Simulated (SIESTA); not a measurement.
**Worked example: self-consistent single point of Be3Fe (P1, 4 atoms in the cell) in SIESTA**

Method: GGA PBEsol, numerical atomic orbitals TZP, PseudoDojo PBEsol standard norm-conserving potentials (rewritten from UPF to PSML) (SIESTA 5.4.2).

Input:

```
# files in the folder: Be.psml Fe.psml (PseudoDojo PBEsol standard)
SystemName  Be3Fe
SystemLabel be3fe

NumberOfAtoms                4
NumberOfSpecies              2
%block ChemicalSpeciesLabel
  1 4 Be
  2 26 Fe
%endblock ChemicalSpeciesLabel
LatticeConstant              1.0 Ang
%block LatticeVectors
     3.239000000    0.000000000    0.000000000
     0.000000000    3.239000000    0.000000000
     0.000000000    0.000000000    3.239000000
%endblock LatticeVectors
AtomicCoordinatesFormat      ScaledCartesian
%block AtomicCoordinatesAndAtomicSpecies
     0.020541738    1.617861066    1.617520971  1
     1.594925707    0.021325576    1.629362755  1
     1.604555254    1.621913055   -0.020979003  1
     0.018977301   -0.022099697    0.013095277  2
%endblock AtomicCoordinatesAndAtomicSpecies

XC.functional                GGA
XC.authors                   PBEsol
PAO.BasisSize                TZP
PAO.EnergyShift              0.005 Ry
PAO.Polarization.NonPerturbative true
MeshCutoff                   350 Ry
%block kgrid.MonkhorstPack
    6   0   0  0.0
    0   6   0  0.0
    0   0   6  0.0
%endblock kgrid.MonkhorstPack
OccupationFunction           MP
OccupationMPOrder            0
ElectronicTemperature        2320.9 K
Spin                         polarized
%block DM.InitSpin
  1 +0.00
  2 +0.00
  3 +0.00
  4 +4.00
%endblock DM.InitSpin

MaxSCFIterations             150
SCF.Mixer.Method             Pulay
SCF.Mixer.Weight             0.1
SCF.Mixer.History            8
SCF.DM.Tolerance             1.0E-04
Diag.ParallelOverK           true
WriteForces                  true
Charge.Mulliken              end
```

Output, abridged:

```
reinit: Reading from file input.fdf

reinit: System Name: Be3Fe
reinit: System Label: be3fe

NOTE on units for spin output:
{S} is the spin magnetic moment, in units of the Bohr magneton,
assuming a g-factor for the electron spin of exactly 2.
The spin magnetic moment is then numerically equal to the charge inbalance,
in units of electrons, between the spin-up and -down channels.

coor:   Atomic-coordinates input format  =     Cartesian coordinates
coor:                                          (in units of alat)

siesta: Atomic coordinates (Bohr) and species
siesta:      0.03882   3.05731   3.05667  1        1
siesta:      3.01397   0.04030   3.07905  1        2
siesta:      3.03217   3.06497  -0.03964  1        3
siesta:      0.03586  -0.04176   0.02475  2        4

siesta: System type = bulk

initatomlists: Number of atoms, orbitals, and projectors:      4    46    42

siesta: ******************** Simulation parameters ****************************
redata: Spin configuration                          = collinear
redata: Time-Reversal Symmetry                      = T
redata: Number of Atomic Species                    =        2
redata: Mesh Cutoff                                 =   350.0000 Ry
redata: Net charge of the system                    =     0.0000 |e|
redata: Min. number of SCF Iter                     =        0
redata: Max. number of SCF Iter                     =      150
redata: SCF convergence failure will abort job
redata: SCF mix quantity                            = Hamiltonian
redata: Mix DM or H after convergence               =   F
redata: Recompute H after scf cycle                 =   F
redata: Mix DM in first SCF step                    =   T
redata: No kicks to SCF
redata: DM Mixing Weight for Kicks                  =     0.5000
redata: Require Harris convergence for SCF          =   F
redata: Harris energy tolerance for SCF             =     0.000100 eV
   [... lines left out ...]

superc: Internal auxiliary supercell:     7 x     7 x     7  =     343
superc: Number of atoms, orbitals, and projectors:   1372  15778  14406

                        Single-point calculation

superc: Internal auxiliary supercell:     7 x     7 x     7  =     343
superc: Number of atoms, orbitals, and projectors:   1372  15778  14406

outcell: Unit cell vectors (Ang):
        3.239000    0.000000    0.000000
        0.000000    3.239000    0.000000
        0.000000    0.000000    3.239000

outcell: Cell vector modules (Ang)   :    3.239000    3.239000    3.239000
outcell: Cell angles (23,13,12) (deg):     90.0000     90.0000     90.0000
outcell: Cell volume (Ang**3)        :     33.9807
new_DM -- step:     1
Initializing Density Matrix...

Attempting to read DM from file... Failed...
initDM: WARNING: atom 1 has a closed-shell and cannot be polarized
initDM: WARNING: atom 2 has a closed-shell and cannot be polarized
initDM: WARNING: atom 3 has a closed-shell and cannot be polarized
DM filled with atomic data (user-defined):

InitMesh: MESH = 40 x 40 x 40 = 64000
InitMesh: Mesh cutoff (required, used) =   350.000   421.502 Ry

stepf: Methfessel-Paxton step function
       Using Hermite-Gauss polynomials of order  0
        iscf     Eharris(eV)        E_KS(eV)     FreeEng(eV)     dDmax    Ef(eV) dHmax(eV)
   scf:    1    -4309.302658    -4488.090990    -4488.139116  6.883767-10.051123 46.406167
     spin moment: {S} , |S| = {        0.0        0.0    2.19627 }     2.19627
   scf:    2    -4559.121130    -4531.563082    -4531.588815  3.822702-12.141210 18.204233
     spin moment: {S} , |S| = {        0.0        0.0    2.58773 }     2.58773
   scf:    3    -4539.631722    -4539.633565    -4539.663220  1.620515-13.228289  2.292808
     spin moment: {S} , |S| = {        0.0        0.0    2.14251 }     2.14251
   scf:    4    -4539.455268    -4539.551741    -4539.581106  0.052196-13.268570  3.162023
     spin moment: {S} , |S| = {        0.0        0.0    2.12983 }     2.12983
   scf:    5    -4539.903227    -4539.716076    -4539.734271  0.241485-13.289727  2.657436
     spin moment: {S} , |S| = {        0.0        0.0    1.85139 }     1.85139
   scf:    6    -4539.566111    -4539.802625    -4539.822376  0.273470-13.072884  1.712749
   [... lines left out ...]
   scf:   12    -4539.908479    -4539.908671    -4539.927655  0.022335-13.105070  0.051101
     spin moment: {S} , |S| = {        0.0        0.0    1.65320 }     1.65320
   scf:   13    -4539.909376    -4539.908993    -4539.927702  0.012228-13.108824  0.045324
     spin moment: {S} , |S| = {        0.0        0.0    1.65929 }     1.65929
   scf:   14    -4539.908976    -4539.908996    -4539.927757  0.005264-13.109966  0.013327
     spin moment: {S} , |S| = {        0.0        0.0    1.65813 }     1.65813
   scf:   15    -4539.909023    -4539.909010    -4539.927760  0.001149-13.110527  0.007004
     spin moment: {S} , |S| = {        0.0        0.0    1.65850 }     1.65850
   scf:   16    -4539.909013    -4539.909012    -4539.927762  0.000485-13.110885  0.001210
     spin moment: {S} , |S| = {        0.0        0.0    1.65857 }     1.65857
   scf:   17    -4539.909012    -4539.909012    -4539.927762  0.000097-13.110952  0.000056
     spin moment: {S} , |S| = {        0.0        0.0    1.65858 }     1.65858
SCF Convergence by DM+H criterion
max |DM_out - DM_in|         :     0.0000970796
max |H_out - H_in|      (eV) :     0.0000562834
SCF cycle converged after 17 iterations

Using DM_out to compute the final energy and forces

siesta: E_KS(eV) =            -4539.9090

siesta: E_KS - E_eggbox =     -4539.9090

siesta: Atomic forces (eV/Ang):
     1   -0.235145   -0.048696    0.047814
     2    0.391535   -0.253587   -0.088521
     3    0.293660   -0.091471    0.247468
     4   -0.438962    0.388435   -0.210215
   Tot    0.011089   -0.005320   -0.003454
   Max    0.438962
   Res    0.262836    sqrt( Sum f_i^2 / 3N )
   Max    0.438962    constrained

Stress tensor Voigt[x,y,z,yz,xz,xy] (kbar):       61.60       59.91       62.18       -1.15       -1.41        1.95
(Free)E + p*V (eV/cell)    -4541.2264
Target enthalpy (eV/cell)    -4539.9278

siesta: Program's energy decomposition (eV):
siesta: Ebs     =     -1500.198005
siesta: Eions   =      5819.413997
siesta: Ena     =       675.077247
siesta: Ekin    =      2272.801698
siesta: Enl     =     -1021.629489
siesta: Eso     =         0.000000
siesta: Edftu   =         0.000000
siesta: DEna    =        26.648818
siesta: DUscf   =         1.775814
siesta: DUext   =         0.000000
siesta: Ex      =      -632.872949
siesta: Ec      =       -42.296155
siesta: Exc     =      -675.169104
siesta: Eharris =     -4539.909012
siesta: Etot    =     -4539.909012
siesta: FreeEng =     -4539.927762

siesta: Atomic forces (eV/Ang):
siesta:      1   -0.235145   -0.048696    0.047814
siesta:      2    0.391535   -0.253587   -0.088521
siesta:      3    0.293660   -0.091471    0.247468
siesta:      4   -0.438962    0.388435   -0.210215
siesta: ----------------------------------------
siesta:    Tot    0.011089   -0.005320   -0.003454

siesta: Stress tensor (static) (eV/Ang**3):
siesta:     0.038448    0.001216   -0.000878
siesta:     0.001216    0.037392   -0.000715
siesta:    -0.000878   -0.000715    0.038807

siesta: Cell volume =         33.980741 Ang**3

siesta: Pressure (static):
siesta:                Solid            Molecule  Units
   [... lines left out ...]
siesta:         -61.22805461        -73.24578274  kBar
   [... lines left out ...]
              0.152   0.152   0.928   0.927   0.974   0.928   0.974  -0.060

             -0.059  -0.041  -0.060  -0.041  -0.061  -0.061  -0.051  -0.061

             -0.051

mulliken: Qtot =       14.829

mulliken: Spin DOWN

Species: Be
Atom  Qatom  Qorb
               1s      2s      2s      2s      2py     2pz     2px
   1  2.058   1.006   0.065   0.322  -0.299   0.350   0.350   0.264
   2  2.058   1.006   0.065   0.322  -0.298   0.264   0.350   0.349
   3  2.058   1.006   0.065   0.322  -0.299   0.350   0.264   0.350

Species: Fe
Atom  Qatom  Qorb
               3s      4s      4s      4s      3py     3pz     3px     4py
               4pz     4px     3dxy    3dyz    3dz2    3dxz    3dx2-y2 3dxy
               3dyz    3dz2    3dxz    3dx2-y2 3dxy    3dyz    3dz2    3dxz
               3dx2-y2
   4  6.996   0.949   0.295   0.173  -0.330   1.002   1.002   1.002   0.140
              0.140   0.140   0.777   0.776   0.343   0.777   0.342  -0.075

             -0.075  -0.038  -0.075  -0.038  -0.063  -0.062  -0.023  -0.063

             -0.022

mulliken: Qtot =       13.171

Mulliken Atomic Populations:
Atom #   charge [q] valence [e]      Sz [e]  Species
     1    -0.085532    4.085532   -0.031254  Be
     2    -0.085452    4.085452   -0.031420  Be
     3    -0.085031    4.085031   -0.031529  Be
     4     0.256014   15.743986    1.752779  Fe
 Total    -0.000000                1.658576
```

The run converged in 17 iterations.

The starting cell comes from a database of computed structures (which also holds hypothetical and non-ambient phases and stackings), without a prior relaxation at this level. Its atoms were displaced at random from the sites of space group no. 221. With one magnetic atom in the cell only a parallel order is possible. Values carry the incompleteness of an atom-centred basis. With a pressure of about -6 GPa the cell is away from its equilibrium volume at this level.

Cost on one core of a shared machine: roughly 80 s.
